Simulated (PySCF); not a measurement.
Gas-phase reaction: 6 SiH2F + SiH4 ⇌ i-Si4H10 + 3 SiH2F2

Computed with PySCF and rigid-rotor harmonic-oscillator thermochemistry at 1 bar. † marks an energy on the PBE0/def2-TZVP geometry and frequencies; other levels use their own. CCSD(T) freezes the core. 6-31G* has spherical d functions here. Open shells (unrestricted): SiH2F (multiplicity 2); the rest are closed-shell singlets. SiH2F: computed as isolated molecules; such fragments, hydroxides, amides, oligomers or adducts are transient or little studied in the gas. CCSD(T) isn't extrapolated to the basis-set limit. The harmonic model lacks anharmonicity and excited electronic states, which grow with temperature; levels with a mode under 35 cm⁻¹ are left out. Internal rotation in i-Si4H10 is treated as a harmonic vibration of one conformer, which makes the entropy rough.

| level | ΔE electronic, kJ | ΔH°(298 K), kJ | ΔS°(298 K), J/K | ΔG°(1200 K), kJ |
|---|---|---|---|---|
| CCSD(T)/def2-SVP† | -1109 | -1076 | -508 | -490 |
| HF/6-31G* | -922 | -888 | -512 | -295 |
| HF/def2-TZVP† | -867 | -834 | -508 | -248 |
| PBE0/def2-SVP† | -1110 | -1077 | -508 | -491 |
| r2SCAN/def2-TZVP† | -1078 | -1045 | -508 | -459 |
ΔH° is lowest at PBE0/def2-SVP† and highest at HF/def2-TZVP†. No reference value is set beside these.
